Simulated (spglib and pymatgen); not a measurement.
```
CELL_PARAMETERS angstrom
      1.58170    -5.59848     0.00000
      1.58170     5.59848     0.00000
      0.00000     0.00000     4.99442
ATOMIC_POSITIONS crystal
  Mo 0.90647 0.09353 0.49907
  Mo 0.09353 0.90647 0.99907
  P  0.56912 0.43088 0.38023
  P  0.43088 0.56912 0.88023
  P  0.29965 0.70035 0.19571
  P  0.70035 0.29965 0.69571
```

Question: Write the same structure as an XYZ file.

Answer: 
```xyz
6
Lattice="1.5817 -5.5985 0.0000 1.5817 5.5985 0.0000 0.0000 0.0000 4.9944" Properties=species:S:1:pos:R:3 pbc="T T T"
Mo     1.5817    -4.5512     2.4926
Mo     1.5817     4.5512     4.9898
P      1.5817    -0.7739     1.8990
P      1.5817     0.7739     4.3962
P      1.5817     2.2433     0.9775
P      1.5817    -2.2433     3.4747
```

Structure: Materials Project mp-1887, relaxed with DFT. (spglib and pymatgen; tolerance 0.01 Å.)
